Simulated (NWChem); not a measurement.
Species: C2H6AlFO; SMILES [CH3][Al]([F])[O]C

```xyz
11

Al    -0.0492     0.4856     0.0001
F     -1.7056     0.6879     0.0000
C      1.1313     2.0138    -0.0001
H      2.1884     1.7093     0.0052
H      0.9513     2.6500     0.8816
H      0.9586     2.6437    -0.8878
O      0.5500    -1.0916     0.0001
C      0.1163    -2.4107    -0.0001
H      0.4959    -2.9454     0.8888
H     -0.9855    -2.5022    -0.0003
H      0.4962    -2.9452    -0.8890
```
Atoms are numbered in this order, from 1.

All runs: NWChem. Geometry: optimised at PBE0/def2-SVP.

For level B3LYP/def2-SVP:

```yaml
highest occupied level (eV): -7.80
orbital gap (eV): 7.56
```

What are these values for level KT2/def2-SVP?

The highest occupied level (eV) is -6.60 and the orbital gap (eV) comes out as 5.68.
